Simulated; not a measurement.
The gradient vanishes at this geometry of [Zr(OH)4]+.

```xyz
9

Zr     0.0000     0.3669     0.0000
O      1.5029     1.5359     0.0000
H      2.4101     1.8810     0.0000
O     -1.1630    -1.3286     0.0000
H     -1.4075    -2.2722     0.0000
O     -1.5028     1.5361     0.0000
H     -2.4098     1.8816     0.0000
O      1.1628    -1.3287     0.0000
H      1.4073    -2.2723     0.0000
```
Charge +1, spin multiplicity 2.

**Question.** Minimum or saddle, according to PBE/def2-TZVP with def2 ECPs, unrestricted as run?

**Answer.** Saddle of order 2, 129i, 48i cm⁻¹. Vibrational wavenumbers (cm⁻¹): 129i, 48i, 110, 191, 202, 259 (the lowest ones). The lowest imaginary mode moves mainly H5, H9, H7, H3. Stepping along it and relaxing lowers the energy by 86.9 kJ/mol: the bonds are kept (that point against this one: O–Zr 1.95 against 1.90/2.06 Å; sorted bond angles differing by up to 47°, perhaps another electronic state), and the point group is then D2d (minimum). At the final point <S²> = 0.76. Spin–orbit coupling is left out, which matters for heavy atoms. The multiplicity was held at 2; other spin states were not compared, and one may lie lower.
